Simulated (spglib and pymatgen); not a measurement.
```
SmCoC2
1.0
    2.64159    -2.64457     0.00000
    2.64159     2.64457     0.00000
   -1.46158     0.00000     7.17640
Sm Co C
2 2 4
Direct
  0.51355   0.37059   0.30729
  0.37059   0.51355   0.80729
  0.06923   0.92891   0.50051
  0.92891   0.06923   0.00051
  0.95173   0.58837   0.07957
  0.58837   0.95173   0.57957
  0.00004   0.84958   0.23362
  0.84958   0.00004   0.73362
```

What is the symmetry of this crystal? Give space group, standard cell and sites.

Monoclinic, point group m, Pearson symbol mS16; the primitive cell holds 8 atoms. Sites, in one of the equivalent choices of origin:

Space group Cc (No. 9); a = 5.283 Å, b = 5.289 Å, c = 7.324 Å, α = γ = 90.00°, β = 101.51°

```tsv
atom	site	symmetry	x	y	z
Sm	4a	1	0.4421	0.0715	0.8073
Co	4a	1	0.4991	0.5702	0.0005
C	4a	1	0.2700	0.3183	0.0796
C	4a	1	0.4248	0.4248	0.2336
```

The structure is the DFT-relaxed one (GGA, GGA+U or r2SCAN) of Materials Project entry mp-1079121. By spglib and pymatgen, symprec 0.01 Å.
